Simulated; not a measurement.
One composition, many first guesses: [AlH2(NMe3)]+. Multiplicity 1 throughout.

Start A:

```xyz
16

Al    -1.9199     0.0020    -0.0022
H     -2.6817    -1.3176    -0.0022
H     -2.6805     1.3194    -0.0022
C      0.5045    -0.7300    -1.1974
N      0.0552     0.0020    -0.0022
C      0.5035    -0.6562     1.2332
C      0.5537     1.3855    -0.0356
H      1.5941    -0.7446    -1.2680
H      0.0936    -0.2537    -2.0944
H      0.1344    -1.7588    -1.1609
H      0.0778    -0.1362     2.0989
H      1.5928    -0.6484     1.3152
H      0.1534    -1.6917     1.2486
H      1.6456     1.4129    -0.0224
H      0.1981     1.8834    -0.9408
H      0.1753     1.9321     0.8323
```
Charge +1, spin multiplicity 1.

Level of theory: PBE0/def2-TZVP, restricted.

```csv
,start,first stationary point,final structure,point group,ΔE (kcal/mol)
A,trigonal planar,minimum,"same bonds, planar with angles of 111°, 111° and 138°",Cs,0.0
B,ligands placed rigidly round Al1: T-shaped,minimum,"same bonds, planar with angles of 111°, 111° and 138°",Cs,0.0
C,ligands placed rigidly round Al1: trigonal planar,minimum,"same bonds, planar with angles of 111°, 111° and 138°",Cs,0.0
D,"pyramidal, angles summing to 284°",minimum,"same bonds, planar with angles of 111°, 111° and 139°",Cs,0.0
E,reference geometry (rough xTB geometry),minimum,"same bonds, planar with angles of 111°, 111° and 139°",Cs,0.0
F,ligands placed rigidly round Al1: trigonal pyramidal,minimum,"same bonds, planar with angles of 111°, 111° and 138°",Cs,0.0
G,"T-shaped, trans H/N",minimum,"same bonds, planar with angles of 111°, 111° and 138°",Cs,0.0
```

ΔE is the electronic energy of the final structure above the lowest one found. Bonds are judged by distance (1.2 times the sum of covalent radii, 1.32 for bridging hydrogen, 1.5 where pieces are held stiffly; atoms across a flat four-ring of two O, N, S or halogen bridges, and doubly bridged s-block atoms, are not joined). These are local relaxations, not a global search.
